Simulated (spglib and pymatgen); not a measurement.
**CaFe₂Sb₂(PO₄)₆: a form to analyse**

Given:

```
CaFe2Sb2(PO4)6
1.0
    4.22179     2.43745     7.49262
   -4.22179     2.43745     7.49262
    0.00000    -4.87490     7.49262
Ca Fe Sb P O
1 2 2 6 24
Direct
  0.00000   0.00000   0.00000
  0.85310   0.85310   0.85310
  0.14690   0.14690   0.14690
  0.35217   0.35217   0.35217
  0.64783   0.64783   0.64783
  0.03840   0.45920   0.75330
  0.96160   0.54080   0.24670
  0.45920   0.75330   0.03840
  0.54080   0.24670   0.96160
  0.75330   0.03840   0.45920
  0.24670   0.96160   0.54080
  0.47420   0.77520   0.84250
  0.52580   0.22480   0.15750
  0.77520   0.84250   0.47420
  0.22480   0.15750   0.52580
  0.84250   0.47420   0.77520
  0.15750   0.52580   0.22480
  0.51570   0.45920   0.81540
  0.48430   0.54080   0.18460
  0.45920   0.81540   0.51570
  0.54080   0.18460   0.48430
  0.81540   0.51570   0.45920
  0.18460   0.48430   0.54080
  0.79800   0.01050   0.61490
  0.20200   0.98950   0.38510
  0.01050   0.61490   0.79800
  0.98950   0.38510   0.20200
  0.61490   0.79800   0.01050
  0.38510   0.20200   0.98950
  0.89170   0.74640   0.10870
  0.10830   0.25360   0.89130
  0.74640   0.10870   0.89170
  0.25360   0.89130   0.10830
  0.10870   0.89170   0.74640
  0.89130   0.10830   0.25360
```

Question: Determine the space group and list the independent atoms.

Answer: Trigonal, point group -3, Pearson symbol hR35; the primitive cell holds 35 atoms. Sites, in one of the equivalent choices of origin:

Space group R-3, hexagonal axes (No. 148); a = b = 8.4436 Å, c = 22.4779 Å, α = β = 90.00°, γ = 120.00°

```
atom  site  symmetry       x       y       z
----  ----  --------  ------  ------  ------
Ca      3a       -3.  0.0000  0.0000  0.0000
Fe      6c        3.  0.0000  0.0000  0.1469
Sb      6c        3.  0.0000  0.0000  0.3522
P      18f         1  0.2911  0.0030  0.2497
O      18f         1  0.2231  0.0779  0.3027
O      18f         1  0.1376  0.2186  0.4032
O      18f         1  0.0098  0.2027  0.1922
O      18f         1  0.1692  0.1931  0.0844
```

Coordinates from mp-698695 of the Materials Project (computed, not measured). Analysis: spglib and pymatgen, 0.01 Å.
